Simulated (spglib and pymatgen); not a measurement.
Space group Amm2 (No. 38); a = 4.338 Å, b = 3.844 Å, c = 10.891 Å, α = β = γ = 90.00°

```
atom  site  symmetry       x       y       z
----  ----  --------  ------  ------  ------
Ce      2a       mm2  0.0000  0.0000  0.8604
Ce      2b       mm2  0.5000  0.5000  0.6358
Ni      2a       mm2  0.0000  0.0000  0.5859
Pt      2b       mm2  0.5000  0.5000  0.9180
```

**Question.** How many optical modes are there at Γ, of which symmetry, and which show in IR and Raman spectra?

**Answer.** Point group mm2, 4 atoms in the primitive cell, 12 modes. Γ = 4A1 + 4B1 + 4B2. Acoustic: A1 + B1 + B2. IR active: 3A1 + 3B1 + 3B2. Raman active: 3A1 + 3B1 + 3B2. Silent: none. (Labels as in phonopy's character tables, standard setting.)

**Question.** Which tensor components does the point group allow?

**Answer.** 
```
Property                                                                               Result
------------------------  -------------------------------------------------------------------
Point group                                                                               mm2
Centre of inversion                                                                        no
Chiral (Sohncke) group                                                                     no
Spontaneous polarisation                                                allowed, components z
Dielectric tensor                                       3 independent; non-zero ε11, ε22, ε33
Piezoelectric tensor                          5 independent; non-zero d15, d24, d31, d32, d33
Elastic tensor            9 independent; non-zero C11, C12, C13, C22, C23, C33, C44, C55, C66
```

(Cartesian frame: a along x, b in the xy plane; Voigt indices.)

Coordinates from mp-1226780 of the Materials Project (computed, not measured). (spglib and pymatgen; tolerance 0.01 Å.)
